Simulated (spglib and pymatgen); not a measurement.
**MgSc₂ in C2/m**

```cif
data_Mg4Sc8
_chemical_formula_sum 'Mg4 Sc8'
_space_group_name_H-M_alt 'C2/m'
_space_group_IT_number 12
_space_group_name_Hall '-C 2y'
_cell_length_a 11.95600
_cell_length_b 3.27177
_cell_length_c 7.68804
_cell_angle_alpha 90.000
_cell_angle_beta 104.134
_cell_angle_gamma 90.000
loop_
_atom_site_label
_atom_site_type_symbol
_atom_site_symmetry_multiplicity
_atom_site_Wyckoff_symbol
_atom_site_fract_x
_atom_site_fract_y
_atom_site_fract_z
_atom_site_occupancy
Mg1 Mg 4 i 0.13955 0.50000 0.02531 1
Sc1 Sc 4 i 0.02508 0.00000 0.30684 1
Sc2 Sc 4 i 0.30353 0.00000 0.36601 1
```

### Question
What layers does a cut along (100) meet, and what is the surface unit cell?

### Answer
Surface mesh 3.272 Å × 7.688 Å, angle 90.0°, area 25.15 Å². The stacking repeats (up to a lateral shift) every 5.797 Å. Layers (atoms within 0.1 Å grouped), per mesh:

```tsv
layer	height (Å)	atoms	gap to next (Å)
1	0.00	Mg	0.66
2	0.66	Sc	1.24
3	1.90	Sc	0.66
4	2.56	Mg	1.33
5	3.89	Sc	0.58
6	4.47	Sc	1.33
```

The structure is the DFT-relaxed one (GGA, GGA+U or r2SCAN) of Materials Project entry mp-1185956. By spglib and pymatgen, symprec 0.01 Å.
